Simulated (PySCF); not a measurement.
Gas-phase reaction: TiCl2(OH)2 + 2 HCl → TiCl4 + 2 H2O

Energies from PySCF, thermal terms from the rigid-rotor harmonic-oscillator model, ideal gas at 1 bar. † marks an energy on the PBE0/def2-TZVP geometry and frequencies; other levels use their own. 6-31G* has spherical d functions here. All species are closed-shell singlets. B3LYP is the form with VWN-RPA correlation. TiCl2(OH)2: computed as isolated molecules; such fragments, hydroxides, amides, oligomers or adducts are transient or little studied in the gas.

B3LYP/def2-TZVP† gives ΔH°(298 K) = -8 kJ.

**Question.** What do PBE/def2-SVP, B3LYP/6-31G*, ωB97X-V/def2-TZVP† give?

**Answer.** PBE/def2-SVP: 11 kJ; B3LYP/6-31G*: 36 kJ; ωB97X-V/def2-TZVP†: 3 kJ. For scale, ΔH°(298 K) is -8 kJ at this level, -5 kJ at ωB97M-V/def2-TZVP†, and runs from -39 to 58 kJ over the 19 levels computed.
